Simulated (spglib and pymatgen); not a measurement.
Space group P4/ncc, origin choice 1 (No. 130); a = b = 8.0716 Å, c = 12.3289 Å, α = β = γ = 90.00°

```
atom  site  symmetry       x       y       z
----  ----  --------  ------  ------  ------
Rb      4c       4..  0.5000  0.0000  0.0118
Rb      8f       ..2  0.1871  0.1871  0.2500
Mg      4b      -4..  0.0000  0.0000  0.0000
H       4c       4..  0.0000  0.5000  0.2291
H      16g         1  0.4008  0.3469  0.0919
```

Q: How many optical modes are there at Γ, of which symmetry, and which show in IR and Raman spectra?

A: Point group 4/mmm, 36 atoms in the primitive cell, 108 modes. Γ = 6A1g + 7A2g + 6B1g + 5B2g + 15Eg + 7A1u + 8A2u + 5B1u + 4B2u + 15Eu. Acoustic: A2u + Eu. IR active: 7A2u + 14Eu. Raman active: 6A1g + 6B1g + 5B2g + 15Eg. Silent: 7A2g + 7A1u + 5B1u + 4B2u. (Labels as in phonopy's character tables, standard setting.)

Q: Which tensor components does the point group allow?

A: 
```
Quantity                                                                               Result
------------------------  -------------------------------------------------------------------
Point group                                                                             4/mmm
Centre of inversion                                                                       yes
Chiral (Sohncke) group                                                                     no
Spontaneous polarisation                                                            forbidden
Dielectric tensor                                       2 independent; non-zero ε11, ε22, ε33
Piezoelectric tensor                                                                 all zero
Elastic tensor            6 independent; non-zero C11, C12, C13, C22, C23, C33, C44, C55, C66
```

(Cartesian frame: a along x, b in the xy plane; Voigt indices.)

Coordinates from mp-23948 of the Materials Project (computed, not measured). Analysis: spglib and pymatgen, 0.01 Å.
